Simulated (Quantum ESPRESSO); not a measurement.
```
CELL_PARAMETERS angstrom
      0.00000     5.98740     5.80955
      5.98740     0.00000     5.80955
      5.98740     5.98740     0.00000
ATOMIC_POSITIONS crystal
  Cs 0.75000 0.75000 0.75000
  Cs 0.25000 0.25000 0.25000
  Rb 0.50000 0.50000 0.50000
  La 0.00000 0.00000 0.00000
  Cl 0.76669 0.23331 0.23331
  Cl 0.23331 0.76669 0.76669
  Cl 0.23331 0.76669 0.23331
  Cl 0.76669 0.23331 0.76669
  Cl 0.23670 0.23670 0.76330
  Cl 0.76330 0.76330 0.23670
```
The cell was made here from a computed Materials Project entry: strained by -2 % along the cube axis and by +1 % across it, atoms relaxed (PBE without dispersion, pw.x of a modified build of Quantum ESPRESSO, symmetry kept). The parent is Cs2RbLaCl6 in Fm-3m; whether this form has been observed was not checked. Stability against distortions was not tested. The run has no spin polarisation.

A lattice sum over point charges, one formal value an element (Cs +1, Rb +1, La +3, Cl -1), with no Sternheimer factor, costs far less than a self-consistent run. Taken along the main axis of each site's self-consistent tensor, it gives:

```json
[
 {"site": "Rb (atom 3)", "V along that axis, point charges (a.u.)": "-0.002"},
 {"site": "La (atom 4)", "V along that axis, point charges (a.u.)": "-0.001"},
 {"site": "Cl1 (atoms 5, 6, 7, 8)", "V along that axis, point charges (a.u.)": "0.035"},
 {"site": "Cl2 (atoms 9, 10)", "V along that axis, point charges (a.u.)": "0.038"}
]
```

Task: How do the values of the PAW reconstruction of the field gradient on a scalar-relativistic PBE ground state (Quantum ESPRESSO, JTH datasets) compare?

Result: 
| site | Vzz, PAW (a.u.) | PAW over point charges |
|---|---|---|
| Rb | -0.209 | – |
| La | -0.310 | – |
| Cl1 | 0.141 | 4.1 |
| Cl2 | 0.081 | 2.1 |
  Cores are frozen. Against all-electron runs on small test molecules, this scheme's |Vzz| missed by −3 to −9 % on Cl. Rb, La had no test against all-electron runs. Spin–orbit coupling is left out, a limit on La.
